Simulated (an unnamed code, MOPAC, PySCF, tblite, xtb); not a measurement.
Scan of H3, doublet: collinear H-H-H surface. Scanned: first H-H distance and second H-H distance.

GFN2-xTB, 300 K electronic temperature (tblite); UHF/def2-SVP (PySCF); FCI/cc-pVTZ = full CI/cc-pVTZ, frozen core in the unnamed code; UHF/cc-pVTZ (unnamed code); MP2/cc-pVTZ = MP2 on UHF/cc-pVTZ, frozen core in the unnamed code; CCSD/cc-pVTZ = unnamed code with CCSD on UHF/cc-pVTZ, frozen core; CCSD(T)/cc-pVTZ = CCSD(T) on UHF/cc-pVTZ, frozen core (unnamed code); CASSCF(3,3)/cc-pVTZ (unnamed code); MRCISD+Q/cc-pVTZ = FIC MRCISD+Q on CASSCF(3,3)/cc-pVTZ, frozen core (unnamed code); NEVPT2/cc-pVTZ = SC NEVPT2 on CASSCF(3,3)/cc-pVTZ, frozen core run with the unnamed code; NEVPT4(SD)/cc-pVTZ = unnamed code with FIC NEVPT4(SD) on CASSCF(3,3)/cc-pVTZ, frozen core; UKS-CAM-B3LYP/cc-pVTZ = unrestricted CAM-B3LYP/cc-pVTZ (unnamed code); UKS-B3LYP/cc-pVTZ = unrestricted B3LYP/cc-pVTZ in the unnamed code; UKS-PBE/cc-pVTZ = unrestricted PBE/cc-pVTZ run with the unnamed code; PM7, unrestricted, heats of formation (MOPAC); PM3, unrestricted, heats of formation (MOPAC); GFN1-xTB (xtb); UKS-B3LYP/6-31G* = unrestricted B3LYP/6-31G*, spherical d (PySCF); UKS-B3LYP/6-311+G** = unrestricted B3LYP/6-311+G**, spherical d (PySCF); UHF/6-31G* = unrestricted Hartree-Fock/6-31G*, spherical d (PySCF); UHF/STO-3G = unrestricted Hartree-Fock/STO-3G (PySCF).

Energies in eV at chosen points (x: first H-H distance (Å); y: second H-H distance (Å)), relative to x = 2.15, y = 0.73:

```tsv
method	(0.63, 1.60)	(0.79, 1.60)	(1.01, 0.63)	(1.21, 2.15)	(0.73, 2.15)	(0.73, 1.22)	(1.38, 0.94)
GFN2-xTB	0.409	-0.202	1.287	0.978	0.000	0.040	-0.284
UHF	0.540	0.186	1.382	1.856	0.000	0.504	0.671
FCI/cc-pVTZ	0.439	0.134	1.066	1.665	0.000	0.331	0.533
UHF/cc-pVTZ	0.467	0.213	1.291	1.924	0.000	0.499	0.731
MP2/cc-pVTZ	0.436	0.165	1.120	1.928	0.000	0.387	0.649
CCSD/cc-pVTZ	0.442	0.138	1.076	1.667	0.000	0.340	0.542
CCSD(T)/cc-pVTZ	0.440	0.135	1.068	1.666	0.000	0.333	0.535
CASSCF(3,3)/cc-pVTZ	0.545	0.183	1.400	1.461	0.000	0.536	0.611
MRCISD+Q/cc-pVTZ	0.441	0.139	1.070	1.672	0.000	0.338	0.543
NEVPT2/cc-pVTZ	0.468	0.147	1.136	1.609	0.000	0.377	0.550
NEVPT4(SD)/cc-pVTZ	0.444	0.140	1.077	1.663	0.000	0.343	0.544
UKS-CAM-B3LYP/cc-pVTZ	0.411	0.072	0.925	1.696	0.000	0.207	0.400
UKS-B3LYP/cc-pVTZ	0.399	0.072	0.891	1.692	0.000	0.190	0.390
UKS-PBE/cc-pVTZ	0.437	0.063	0.919	1.569	0.000	0.196	0.343
PM7	0.527	-0.087	0.300	2.791	0.000	-0.295	0.378
PM3	-0.126	-0.109	-0.473	2.446	0.000	-0.376	0.416
GFN1-xTB	0.610	-0.052	1.406	1.431	0.000	0.189	0.206
UKS-B3LYP/6-31G*	0.407	0.072	0.920	1.693	0.000	0.199	0.396
UKS-B3LYP/6-311+G**	0.409	0.072	0.900	1.687	0.000	0.193	0.387
UHF/6-31G*	0.449	0.217	1.295	1.934	0.000	0.500	0.745
UHF/STO-3G	0.410	0.289	1.471	3.031	0.000	0.549	1.114
```
